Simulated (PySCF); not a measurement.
Gas-phase reaction: SiH4 + 2 H + C3H4 (propyne) = (CH3)3SiH

Method: PySCF energies (xtb for GFN2) plus ideal-gas RRHO corrections (1 bar). † marks an energy on the PBE0/def2-TZVP geometry and frequencies; other levels use their own. MP2 freezes the core. 6-31G* has spherical d functions here. Open shells (unrestricted): H (multiplicity 2); the rest are closed-shell singlets. GFN2 has no spin-polarisation term. B3LYP is the form with VWN-RPA correlation. MP2 isn't extrapolated to the basis-set limit; its ΔH°(298 K) is -742.8 kJ in def2-SVP and -780.7 kJ in def2-TZVPP. The harmonic model lacks anharmonicity and excited electronic states, which grow with temperature; levels with a mode under 35 cm⁻¹ are left out. Internal rotation in (CH3)3SiH is treated as a harmonic vibration of one conformer, which makes the entropy rough.

ΔH° and ΔS° at 298 K: B3LYP/6-31G* -789 kJ, -350 J/K; GFN2-xTB -707 kJ, -343 J/K; MP2/def2-SVP† -743 kJ, -349 J/K.

**Question.** With the heat capacities included, give log10 K (1 bar) at 800, 1000, 1800, 2000, 2500 K from B3LYP/6-31G*, GFN2-xTB, MP2/def2-SVP†.

**Answer.** 
| T (K) | B3LYP/6-31G* | GFN2-xTB | MP2/def2-SVP† |
|---|---|---|---|
| 800 | 32.9 | 27.8 | 29.9 |
| 1000 | 22.5 | 18.4 | 20.1 |
| 1800 | 4.0 | 1.8 | 2.8 |
| 2000 | 1.7 | -0.2 | 0.6 |
| 2500 | -2.4 | -3.9 | -3.2 |
